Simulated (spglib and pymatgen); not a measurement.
## SmCd structure problem

Space group Pm-3m (No. 221); a = b = c = 3.7993 Å, α = β = γ = 90.00°

```
atom  site  symmetry       x       y       z
----  ----  --------  ------  ------  ------
Sm      1b      m-3m  0.5000  0.5000  0.5000
Cd      1a      m-3m  0.0000  0.0000  0.0000
```

Task: Compute the powder pattern for Cu Kα radiation (λ = 1.54184 Å).

Result: Simulated powder pattern, Cu Kα, λ = 1.54184 Å (kinematic, ideal powder, no thermal factors, no anomalous dispersion; the 30 strongest lines at most, above 1 %, up to 2θ = 90°):

```json
[
 {"2θ (°)": "23.41", "d (Å)": "3.799", "I/Imax (%)": "1.9", "hkl": "(100)"},
 {"2θ (°)": "33.35", "d (Å)": "2.687", "I/Imax (%)": "100", "hkl": "(110)"},
 {"2θ (°)": "47.89", "d (Å)": "1.900", "I/Imax (%)": "18", "hkl": "(200)"},
 {"2θ (°)": "59.61", "d (Å)": "1.551", "I/Imax (%)": "36", "hkl": "(211)"},
 {"2θ (°)": "70.05", "d (Å)": "1.343", "I/Imax (%)": "11", "hkl": "(220)"},
 {"2θ (°)": "79.83", "d (Å)": "1.201", "I/Imax (%)": "16", "hkl": "(310)"},
 {"2θ (°)": "89.32", "d (Å)": "1.097", "I/Imax (%)": "4.1", "hkl": "(222)"}
]
```

The structure is the DFT-relaxed one (GGA, GGA+U or r2SCAN) of Materials Project entry mp-572. Worked out with spglib and pymatgen to 0.01 Å.
